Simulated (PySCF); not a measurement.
Gas-phase reaction: 2 GaOH + 2 F + O = Ga₂O + 2 HOF

Method: PySCF energies (xtb for GFN2) plus ideal-gas RRHO corrections (1 bar). † marks an energy on the PBE0/def2-TZVP geometry and frequencies; other levels use their own. CCSD(T) freezes the core. Open shells (unrestricted): F (multiplicity 2), O (multiplicity 3); the rest are closed-shell singlets. GFN2 has no spin-polarisation term. Spin-orbit splitting is ignored; it lowers the true energy and changes the entropy of F, O. Ga: all electrons, no relativistic terms. GaOH: computed as isolated molecules; such fragments, hydroxides, amides, oligomers or adducts are transient or little studied in the gas. CCSD(T) isn't extrapolated to the basis-set limit. Warning, point group unlike the PBE0 one: GaOH (GFN2-xTB).

GFN2-xTB gives ΔH°(298 K) = -705 kJ.

What do ωB97M-V/def2-TZVP†, CCSD(T)/def2-SVP†, r2SCAN/def2-TZVP† give?

ωB97M-V/def2-TZVP†: -377 kJ; CCSD(T)/def2-SVP†: -306 kJ; r2SCAN/def2-TZVP†: -384 kJ. For scale, ΔH°(298 K) is -705 kJ at this level, -377 kJ at ωB97M-V/def2-TZVP†, and runs from -705 to 163 kJ over the 18 levels computed († marks an energy on the PBE0/def2-TZVP geometry).
